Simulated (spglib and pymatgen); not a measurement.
Sm2Ga2Co15 in R-3m

```cif
data_Co45Ga6Sm6
_chemical_formula_sum 'Sm6 Ga6 Co45'
_space_group_name_H-M_alt 'R-3m :H'
_space_group_IT_number 166
_space_group_name_Hall '-R 3 2"'
_cell_length_a 8.40679
_cell_length_b 8.40679
_cell_length_c 12.31564
_cell_angle_alpha 90.000
_cell_angle_beta 90.000
_cell_angle_gamma 120.000
loop_
_atom_site_label
_atom_site_type_symbol
_atom_site_symmetry_multiplicity
_atom_site_Wyckoff_symbol
_atom_site_fract_x
_atom_site_fract_y
_atom_site_fract_z
_atom_site_occupancy
Sm1 Sm 6 c 0.00000 0.00000 0.35046 1
Ga1 Ga 6 c 0.00000 0.00000 0.10653 1
Co1 Co 9 d 0.50000 0.50000 0.50000 1
Co2 Co 18 f 0.00000 0.28856 0.00000 1
Co3 Co 18 h 0.00021 0.50011 0.15093 1
```

Question: Do the factor-group analysis of the Γ-point phonons.

Answer: Point group -3m, 19 atoms in the primitive cell, 57 modes. Γ = 5A1g + 3A2g + 8Eg + 3A1u + 8A2u + 11Eu. Acoustic: A2u + Eu. IR active: 7A2u + 10Eu. Raman active: 5A1g + 8Eg. Silent: 3A2g + 3A1u. (Labels as in phonopy's character tables, standard setting.)

The structure is the DFT-relaxed one (GGA, GGA+U or r2SCAN) of Materials Project entry mp-1188906. (spglib and pymatgen; tolerance 0.01 Å.)
